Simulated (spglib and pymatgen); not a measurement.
This cell was written in a non-standard basis with a shifted origin.

```
CELL_PARAMETERS angstrom
     -0.50934     1.59216    -5.23390
     -3.56842     1.33840     0.75440
      4.87920     0.31861     2.50601
ATOMIC_POSITIONS crystal
  Nb 0.59904 0.79139 0.93410
  Ru 0.09904 0.79139 0.93410
  Ru 0.09904 0.79139 0.43410
  Ru 0.59904 0.79139 0.43410
```

What is the symmetry of this crystal? Give space group, standard cell and sites.

Cubic, point group m-3m, Pearson symbol cP4, Cu3Au type structure; the primitive cell holds 4 atoms. Sites, in one of the equivalent choices of origin:

Space group Pm-3m (No. 221); a = 3.885 Å, b = 3.885 Å, c = 3.885 Å, α = 90.00°, β = 90.00°, γ = 90.00°

```tsv
atom	site	symmetry	x	y	z
Nb	1a	m-3m	0.0000	0.0000	0.0000
Ru	3c	4/mm.m	0.0000	0.5000	0.5000
```

Structure: Materials Project mp-11517, relaxed with DFT. Analysis: spglib and pymatgen, 0.01 Å.
